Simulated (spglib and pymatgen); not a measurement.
Space group I4/mmm (No. 139); a = b = 3.9107 Å, c = 28.1832 Å, α = β = γ = 90.00°

```
atom  site  symmetry       x       y       z
----  ----  --------  ------  ------  ------
Sr      4e       4mm  0.0000  0.0000  0.4315
Sr      4e       4mm  0.0000  0.0000  0.2976
Ti      2a     4/mmm  0.0000  0.0000  0.0000
Ti      4e       4mm  0.0000  0.0000  0.1401
O       8g      2mm.  0.0000  0.5000  0.1389
O       4e       4mm  0.0000  0.0000  0.2094
O       4c      mmm.  0.0000  0.5000  0.0000
O       4e       4mm  0.0000  0.0000  0.0695
```

Problem. Expand the sites to the full conventional cell.

Solution. 34 atoms, in fractional coordinates:

```csv
atom,x,y,z
Sr,0.0000,0.0000,0.4315
Sr,0.0000,0.0000,0.5685
Sr,0.5000,0.5000,0.0685
Sr,0.5000,0.5000,0.9315
Sr,0.0000,0.0000,0.2976
Sr,0.0000,0.0000,0.7024
Sr,0.5000,0.5000,0.2024
Sr,0.5000,0.5000,0.7976
Ti,0.0000,0.0000,0.0000
Ti,0.5000,0.5000,0.5000
Ti,0.0000,0.0000,0.1401
Ti,0.0000,0.0000,0.8599
Ti,0.5000,0.5000,0.3599
Ti,0.5000,0.5000,0.6401
O,0.0000,0.5000,0.1389
O,0.0000,0.5000,0.3611
O,0.0000,0.5000,0.6389
O,0.0000,0.5000,0.8611
O,0.5000,0.0000,0.1389
O,0.5000,0.0000,0.3611
O,0.5000,0.0000,0.6389
O,0.5000,0.0000,0.8611
O,0.0000,0.0000,0.2094
O,0.0000,0.0000,0.7906
O,0.5000,0.5000,0.2906
O,0.5000,0.5000,0.7094
O,0.0000,0.5000,0.0000
O,0.0000,0.5000,0.5000
O,0.5000,0.0000,0.0000
O,0.5000,0.0000,0.5000
O,0.0000,0.0000,0.0695
O,0.0000,0.0000,0.9305
O,0.5000,0.5000,0.4305
O,0.5000,0.5000,0.5695
```

The structure is the DFT-relaxed one (GGA, GGA+U or r2SCAN) of Materials Project entry mp-31213. Worked out with spglib and pymatgen to 0.01 Å.
